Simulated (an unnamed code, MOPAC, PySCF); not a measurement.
Isomers of H4Si2: 1 is [SiH2]=[SiH2], 2 is [SiH3][SiH]; one conformer of each (the lowest of an xTB search), B3LYP-D3(BJ)/def2-TZVP minima.
Isomer 1 (charge 0, multiplicity 1, Z-matrix in Å and degrees):
```
Si
H 1 1.4783
H 1 1.4783 2 112.59
Si 1 2.1589 2 119.23 3 147.01
H 4 1.4783 1 119.23 2 35.17
H 4 1.4783 5 112.59 1 -147.01
```
Isomer 2 (charge 0, multiplicity 1):
```xyz
6

Si     1.7094     0.8071     0.0707
Si    -0.5790     0.1026    -0.0459
H      2.1073    -0.6597     0.1770
H     -1.5542     1.2139    -0.1800
H     -0.7620    -0.8072    -1.2105
H     -0.9215    -0.6568     1.1888
```

No zero-point or thermal terms.

Cores are frozen in the correlated methods. CBS: X⁻³ extrapolation of the correlation energy, Hartree–Fock from the larger set. Rows in 3-21G, 6-311+G**, 6-31G*, STO-3G carry no dispersion term and start afresh at each structure (6-31G* with six Cartesian d functions). The state reached by AM1, PM3, PM6 isn't checked.

Codes used: unnamed code (Gaussian orbitals); MOPAC for AM1, PM3, PM6 (differences of heats of formation); PySCF for 3-21G rows, 6-311+G** rows, 6-31G* rows, STO-3G rows, the dispersion terms. Each number belongs to the level named beside it.

Other levels give for the electronic energy of isomer 2 less that of isomer 1: PBE/def2-TZVPP 9.61; B3LYP/def2-TZVPP 6.35; B3LYP-D3(BJ)/def2-TZVPP 6.75; wB97M-V/def2-TZVPP 3.76; CCSD(T)/CBS(cc-pV(T+d)Z, cc-pV(Q+d)Z) 7.69 kcal/mol.

Q: What do these common cheap choices give for the same quantity: AM1, PM3, PM6, HF/STO-3G, HF/6-31G*, B3LYP/3-21G, B3LYP/6-31G*, B3LYP/6-311+G**?

A: AM1 22.08; PM3 9.42; PM6 19.96; HF/STO-3G -25.91; HF/6-31G* -2.31; B3LYP/3-21G 8.92; B3LYP/6-31G* 5.69; B3LYP/6-311+G** 6.12 kcal/mol. They span -25.91 to 22.08 kcal/mol.

The unnamed code is a program for electronic structure.
